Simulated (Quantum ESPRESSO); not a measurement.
Cs$_{2}$NaInI$_{6}$, space group Fm-3m (No. 225):

```
CELL_PARAMETERS angstrom
      0.00000     6.14082     6.14082
      6.14082     0.00000     6.14082
      6.14082     6.14082     0.00000
ATOMIC_POSITIONS crystal
  Cs 0.75000 0.75000 0.75000
  Cs 0.25000 0.25000 0.25000
  Na 0.50000 0.50000 0.50000
  In 0.00000 0.00000 0.00000
  I  0.75964 0.24036 0.24036
  I  0.24036 0.75964 0.75964
  I  0.24036 0.75964 0.24036
  I  0.75964 0.24036 0.75964
  I  0.24036 0.24036 0.75964
  I  0.75964 0.75964 0.24036
```
Geometry: a computed entry of the Materials Project; it was not checked against measured cells. It is Cs2NaInI6 in Fm-3m; whether this form has been observed was not checked. Stability against distortions was not tested.

```tsv
site	Wyckoff letter	site symmetry
Cs	c	-43m
Na	b	m-3m
In	a	m-3m
I	e	4mm
```

Cores are frozen. I had no test against all-electron runs. Spin–orbit coupling is left out, a limit on I.

Question: Where does symmetry force the field gradient to vanish or to be axial, and what does PBE PAW (JTH datasets; density from pw.x of a modified build of Quantum ESPRESSO, gradients reconstructed from it by a script) give?

Answer: 
```
site                                by symmetry  Vzz (a.u.)   η_Q
----  -----------------------------------------  ----------  ----
Cs                        vanishes (cubic site)           0     –
Na                        vanishes (cubic site)           0     –
In                        vanishes (cubic site)           0     –
I     axial, η = 0 (an axis of order 3 or more)       4.494  0.00
```
